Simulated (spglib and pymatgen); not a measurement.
Space group Pnma (No. 62); a = 6.550 Å, b = 3.902 Å, c = 7.572 Å, α = 90.00°, β = 90.00°, γ = 90.00°

```
atom  site  symmetry       x       y       z
----  ----  --------  ------  ------  ------
Nb      4c       .m.  0.0269  0.2500  0.6627
Ge      4c       .m.  0.2692  0.2500  0.3729
Pt      4c       .m.  0.1537  0.2500  0.0660
```

All Ge atoms are moved by 0.15 Å along [010], the rest is kept.

### Question
Which space group has the crystal after this change?

### Answer
Orthorhombic, point group mm2 (order 4, from 8), Pearson symbol oP12. Sites in one of the equivalent settings:

Space group Pna2₁ (No. 33); a = 6.550 Å, b = 7.572 Å, c = 3.902 Å, α = 90.00°, β = 90.00°, γ = 90.00°

| atom | site | symmetry | x | y | z |
|---|---|---|---|---|---|
| Nb | 4a | 1 | 0.0269 | 0.6627 | 0.2500 |
| Ge | 4a | 1 | 0.2692 | 0.3729 | 0.2116 |
| Pt | 4a | 1 | 0.1537 | 0.0660 | 0.2500 |

The structure is the DFT-relaxed one (GGA, GGA+U or r2SCAN) of Materials Project entry mp-1103346. Analysis: spglib and pymatgen, 0.01 Å.
